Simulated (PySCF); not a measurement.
Gas-phase reaction: 2 SeO₂ + CO ⇌ CSe₂ + 5 O

Method: PySCF energies plus ideal-gas RRHO corrections (1 bar). † marks an energy on the PBE0/def2-TZVP geometry and frequencies; other levels use their own. MP2 and CCSD(T) freeze the core. Open shells (unrestricted): O (multiplicity 3, electronic degeneracy 9); the rest are closed-shell singlets. Spin-orbit splitting is ignored; it lowers the true energy and changes the entropy of O. Se: all electrons, no relativistic terms. MP2 isn't extrapolated to the basis-set limit; its ΔH°(298 K) is 1684.5 kJ in def2-SVP and 1901.5 kJ in def2-TZVPP. CCSD(T) isn't extrapolated to the basis-set limit; its ΔH°(298 K) is 1517.1 kJ in def2-SVP and 1714.4 kJ in def2-TZVPP. The harmonic model lacks anharmonicity and excited electronic states, which grow with temperature; levels with a mode under 35 cm⁻¹ are left out. Warning, large T1 diagnostic: SeO₂ (CCSD(T)/def2-SVP†).

ΔH° and ΔS° at 298 K: CCSD(T)/def2-SVP† 1517 kJ, 349 J/K; M06-2X/def2-TZVP† 1726 kJ, 349 J/K; MP2/def2-TZVPP† 1901 kJ, 349 J/K; PBE/def2-SVP 1927 kJ, 347 J/K; PBE0/def2-SVP† 1632 kJ, 349 J/K; LDA/def2-TZVP† 2348 kJ, 349 J/K.

**Question.** With the heat capacities included, give log10 K (1 bar) at 500, 600, 1000, 1200, 1600 K from CCSD(T)/def2-SVP†, M06-2X/def2-TZVP†, MP2/def2-TZVPP†, PBE/def2-SVP, PBE0/def2-SVP†, LDA/def2-TZVP†.

**Answer.** 
| T (K) | CCSD(T)/def2-SVP† | M06-2X/def2-TZVP† | MP2/def2-TZVPP† | PBE/def2-SVP | PBE0/def2-SVP† | LDA/def2-TZVP† |
|---|---|---|---|---|---|---|
| 500 | -140.0 | -161.9 | -180.2 | -183.0 | -152.1 | -226.9 |
| 600 | -113.5 | -131.7 | -146.9 | -149.3 | -123.5 | -185.8 |
| 1000 | -60.2 | -71.1 | -80.2 | -81.7 | -66.2 | -103.6 |
| 1200 | -46.8 | -55.9 | -63.5 | -64.8 | -51.8 | -82.9 |
| 1600 | -30.0 | -36.8 | -42.5 | -43.5 | -33.7 | -57.1 |
